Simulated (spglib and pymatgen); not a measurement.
```cif
data_Mn16Sc16Si28
_chemical_formula_sum 'Sc16 Mn16 Si28'
_space_group_name_H-M_alt 'I4/mmm'
_space_group_IT_number 139
_space_group_name_Hall '-I 4 2'
_cell_length_a 13.19229
_cell_length_b 13.19229
_cell_length_c 5.17606
_cell_angle_alpha 90.000
_cell_angle_beta 90.000
_cell_angle_gamma 90.000
loop_
_atom_site_label
_atom_site_type_symbol
_atom_site_symmetry_multiplicity
_atom_site_Wyckoff_symbol
_atom_site_fract_x
_atom_site_fract_y
_atom_site_fract_z
_atom_site_occupancy
Sc1 Sc 8 i 0.00000 0.19535 0.00000 1
Sc2 Sc 8 h 0.36265 0.36265 0.00000 1
Mn1 Mn 16 k 0.14874 0.35126 0.25000 1
Si1 Si 8 i 0.00000 0.41062 0.00000 1
Si2 Si 4 e 0.00000 0.00000 0.24805 1
Si3 Si 8 j 0.20651 0.50000 0.00000 1
Si4 Si 8 h 0.20594 0.20594 0.00000 1
```

Task: List the strongest reflections for Cu Kα radiation (λ = 1.54184 Å).

Result: Simulated powder pattern, Cu Kα, λ = 1.54184 Å (kinematic, ideal powder, no thermal factors, no anomalous dispersion; the 30 strongest lines at most, above 1 %, up to 2θ = 90°):

```tsv
2θ (°)	d (Å)	I/Imax (%)	hkl
9.48	9.328	25	(110)
13.42	6.596	12	(200)
21.30	4.172	17	(310)
27.04	3.298	14	(400)
28.71	3.109	10	(330)
38.29	2.351	100	(431)+(501)
38.61	2.332	35	(440)
39.83	2.263	7.5	(222)
41.04	2.199	88	(312)
41.05	2.199	43	(600)
44.50	2.036	24	(402)
45.61	1.989	30	(332)
46.69	1.945	18	(422)
48.81	1.866	8.5	(550)+(710)
49.85	1.829	9.2	(640)
51.61	1.771	6.1	(701)
52.85	1.732	14	(730)
55.74	1.649	4.8	(800)
57.38	1.606	6.1	(651)
61.25	1.513	11	(712)+(552)
63.02	1.475	6.1	(840)
64.53	1.444	19	(433)+(503)
64.76	1.440	22	(732)
73.13	1.294	10	(004)
78.01	1.225	14	(10 4 0)
81.19	1.185	10	(772)
81.98	1.175	15	(10 0 2)+(862)
84.15	1.150	4.6	(10 5 1)+(11 2 1)
85.89	1.132	5.7	(444)
87.46	1.115	8.3	(604)
```

Structure: Materials Project mp-1209006, relaxed with DFT. Analysis: spglib and pymatgen, 0.01 Å.
